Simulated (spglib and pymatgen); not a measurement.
# Gd3Sc2S7 structure problem

Input:

```
CELL_PARAMETERS angstrom
      6.24288    -1.88698     0.00000
      6.24288     1.88698     0.00000
     -3.04915     0.00000    11.03708
ATOMIC_POSITIONS crystal
  Gd 0.69486 0.69486 0.79665
  Gd 0.30514 0.30514 0.20335
  Gd 0.00000 0.00000 0.00000
  Sc 0.88818 0.88818 0.56979
  Sc 0.11182 0.11182 0.43021
  S  0.73522 0.73522 0.36358
  S  0.26478 0.26478 0.63642
  S  0.33704 0.33704 0.94531
  S  0.66296 0.66296 0.05469
  S  0.03037 0.03037 0.77476
  S  0.96963 0.96963 0.22524
  S  0.50000 0.50000 0.50000
```

Question: Reduce this cell to its standard setting and name the space group.

Answer: Monoclinic, point group 2/m, Pearson symbol mS24; the primitive cell holds 12 atoms. Sites, in one of the equivalent choices of origin:

Space group C2/m (No. 12); a = 12.4858 Å, b = 3.7740 Å, c = 11.4505 Å, α = 90.00°, β = 105.44°, γ = 90.00°

| atom | site | symmetry | x | y | z |
|---|---|---|---|---|---|
| Gd | 4i | m | 0.3051 | 0.0000 | 0.2033 |
| Gd | 2a | 2/m | 0.0000 | 0.0000 | 0.0000 |
| Sc | 4i | m | 0.1118 | 0.0000 | 0.4302 |
| S | 4i | m | 0.2648 | 0.0000 | 0.6364 |
| S | 4i | m | 0.1630 | 0.5000 | 0.0547 |
| S | 4i | m | 0.0304 | 0.0000 | 0.7748 |
| S | 2d | 2/m | 0.0000 | 0.5000 | 0.5000 |

Coordinates from mp-1224776 of the Materials Project (computed, not measured). By spglib and pymatgen, symprec 0.01 Å.
